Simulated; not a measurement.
Input for the program: R-wB97X-V/def2-TZVPP on C2H8BN (SMILES BN(C)C), a point of a torsion scan.

Input for the program:
```yaml
crystal:
  periodic: [false, false, false]
  atoms:
    - {symbol: B, position_ang: [-0.71774352, 1.23593813, 0.66653223]}
    - {symbol: N, position_ang: [-0.10606168, 0.31287090, -0.22651702]}
    - {symbol: C, position_ang: [1.29596742, 0.41430357, -0.57743111]}
    - {symbol: C, position_ang: [-0.41214927, -1.09306044, 0.01681233]}
    - {symbol: H, position_ang: [-1.17625944, 2.23326263, 0.25295411]}
    - {symbol: H, position_ang: [-1.24511161, 0.79835337, 1.62978605]}
    - {symbol: H, position_ang: [1.93246249, 0.03019019, 0.22833361]}
    - {symbol: H, position_ang: [1.55532195, 1.45726045, -0.75816416]}
    - {symbol: H, position_ang: [1.50582915, -0.15983243, -1.48510729]}
    - {symbol: H, position_ang: [-1.45805987, -1.20079095, 0.28988395]}
    - {symbol: H, position_ang: [-0.23567894, -1.65345210, -0.90466492]}
    - {symbol: H, position_ang: [0.20848240, -1.53080506, 0.80857764]}
basis:
  gaussian:
    orbitals: def2-TZVPP
hamiltonian:
  xc: {name: wB97X-V}
scf: {lower_state_search: off}
```

Program output:

```
WARN dft: RAYON_NUM_THREADS=1 ignored (pool sized by the plan → 1); use --threads N
Functional definition: wB97X-V
these checks for a lower state are left out or cut short: stability, starts, cluster_reference, orbital_swaps, neighbouring_geometries, increment
integrals: 0.17 GiB planned
1156 factors; their error is unknown
integrals: 0.21 GiB planned
322 factors; integrals over basis functions are off by at most 1.4e-5 eV
mean field: 1.59 GiB planned
mean field evaluation 1: about -4366.7254 eV, gradient 4.3e1 eV
mean field evaluation 2: about -4367.5748 eV, gradient 3.9e1 eV
mean field evaluation 4: about -4370.6773 eV, gradient 1.7e0 eV
mean field evaluation 8: about -4370.6970 eV, gradient 9.7e-2 eV
mean field evaluation 16: about -4370.6788 eV, gradient 1.1e-4 eV
mean field -4370.67878078 eV, -160.6194826413 hartree, gradient 5.7e-6 eV, S^2 0.000000; 0 other end points of the search recorded, 0 dependent functions left out
reference -4370.67877859 eV, -160.6194825606 hartree; 16, 16 occupied and 220, 220 virtual orbitals, 1156 factors
Total energy: -4370.67877859 eV, -160.6194825606 hartree
Checks for a lower state left out: stability, starts, cluster_reference, orbital_swaps, neighbouring_geometries, increment
```

The calculation finished and met its thresholds.

Cost: about 8 core-seconds (a rough figure).
